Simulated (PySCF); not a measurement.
Gas-phase reaction: 2 Cl₂ + 2 CH₃ = C₂H₃Cl + 3 HCl

Method: PySCF energies plus ideal-gas RRHO corrections (1 bar). † marks an energy on the PBE0/def2-TZVP geometry and frequencies; other levels use their own. 6-31G* has spherical d functions here. Open shells (unrestricted): CH₃ (multiplicity 2); the rest are closed-shell singlets. B3LYP is the form with VWN-RPA correlation. The harmonic model lacks anharmonicity and excited electronic states, which grow with temperature; levels with a mode under 35 cm⁻¹ are left out.

ΔH° and ΔS° at 298 K: B3LYP/def2-TZVP† -512 kJ, -11 J/K; BLYP/def2-TZVP† -505 kJ, -11 J/K; HF/6-31G* -443 kJ, -19 J/K; M06-2X/def2-TZVP† -534 kJ, -11 J/K; PBE/def2-SVP -549 kJ, -14 J/K.

**Question.** With the heat capacities included, give log10 K (1 bar) at 500, 800, 1000, 1400, 1800 K from B3LYP/def2-TZVP†, BLYP/def2-TZVP†, HF/6-31G*, M06-2X/def2-TZVP†, PBE/def2-SVP.

**Answer.** 
| T (K) | B3LYP/def2-TZVP† | BLYP/def2-TZVP† | HF/6-31G* | M06-2X/def2-TZVP† | PBE/def2-SVP |
|---|---|---|---|---|---|
| 500 | 52.9 | 52.1 | 45.2 | 55.2 | 56.6 |
| 800 | 32.8 | 32.3 | 27.8 | 34.2 | 35.0 |
| 1000 | 26.1 | 25.7 | 22.0 | 27.3 | 27.9 |
| 1400 | 18.5 | 18.2 | 15.3 | 19.3 | 19.7 |
| 1800 | 14.3 | 14.1 | 11.7 | 14.9 | 15.1 |
